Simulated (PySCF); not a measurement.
Gas-phase reaction: ZrCl3OH + OH + H ⇌ ZrCl2(OH)2 + HCl

Computed with PySCF and rigid-rotor harmonic-oscillator thermochemistry at 1 bar. † marks an energy on the PBE0/def2-TZVP geometry and frequencies; other levels use their own. MP2 and CCSD(T) freeze the core. Open shells (unrestricted): OH (multiplicity 2, electronic degeneracy 4), H (multiplicity 2); the rest are closed-shell singlets. Spin-orbit splitting is ignored; it lowers the true energy and changes the entropy of OH. B3LYP is the form with VWN-RPA correlation. Zr: scalar-relativistic def2 core potential, no spin-orbit coupling. ZrCl3OH, ZrCl2(OH)2: computed as isolated molecules; such fragments, hydroxides, amides, oligomers or adducts are transient or little studied in the gas. MP2 isn't extrapolated to the basis-set limit; its ΔH°(298 K) is -463.9 kJ in def2-SVP and -479.2 kJ in def2-TZVPP. CCSD(T) isn't extrapolated to the basis-set limit; its ΔH°(298 K) is -454.2 kJ in def2-SVP and -468.3 kJ in def2-TZVPP. The harmonic model lacks anharmonicity and excited electronic states, which grow with temperature; levels with a mode under 35 cm⁻¹ are left out. Soft modes under 120 cm⁻¹ make the harmonic entropy rough for ZrCl3OH, ZrCl2(OH)2.

```json
[
 {"level": "B3LYP/def2-TZVP†", "ΔE electronic, kJ": "-484", "ΔH°(298 K), kJ": "-464", "ΔS°(298 K), J/K": "-104", "ΔG°(1200 K), kJ": "-335"},
 {"level": "BLYP/def2-TZVP†", "ΔE electronic, kJ": "-486", "ΔH°(298 K), kJ": "-466", "ΔS°(298 K), J/K": "-104", "ΔG°(1200 K), kJ": "-337"},
 {"level": "CCSD(T)/def2-SVP†", "ΔE electronic, kJ": "-474", "ΔH°(298 K), kJ": "-454", "ΔS°(298 K), J/K": "-104", "ΔG°(1200 K), kJ": "-325"},
 {"level": "HF/def2-TZVP†", "ΔE electronic, kJ": "-337", "ΔH°(298 K), kJ": "-316", "ΔS°(298 K), J/K": "-104", "ΔG°(1200 K), kJ": "-187"},
 {"level": "MP2/def2-TZVPP†", "ΔE electronic, kJ": "-499", "ΔH°(298 K), kJ": "-479", "ΔS°(298 K), J/K": "-104", "ΔG°(1200 K), kJ": "-350"},
 {"level": "PBE0/def2-QZVP†", "ΔE electronic, kJ": "-477", "ΔH°(298 K), kJ": "-457", "ΔS°(298 K), J/K": "-104", "ΔG°(1200 K), kJ": "-327"},
 {"level": "PBE0/def2-TZVP", "ΔE electronic, kJ": "-473", "ΔH°(298 K), kJ": "-453", "ΔS°(298 K), J/K": "-104", "ΔG°(1200 K), kJ": "-324"},
 {"level": "r2SCAN/def2-TZVP†", "ΔE electronic, kJ": "-475", "ΔH°(298 K), kJ": "-454", "ΔS°(298 K), J/K": "-104", "ΔG°(1200 K), kJ": "-325"},
 {"level": "ωB97M-V/def2-TZVP†", "ΔE electronic, kJ": "-492", "ΔH°(298 K), kJ": "-471", "ΔS°(298 K), J/K": "-104", "ΔG°(1200 K), kJ": "-342"},
 {"level": "ωB97X-V/def2-TZVP†", "ΔE electronic, kJ": "-488", "ΔH°(298 K), kJ": "-468", "ΔS°(298 K), J/K": "-104", "ΔG°(1200 K), kJ": "-339"}
]
```
ΔH° is lowest at MP2/def2-TZVPP† and highest at HF/def2-TZVP†. No reference value is set beside these.
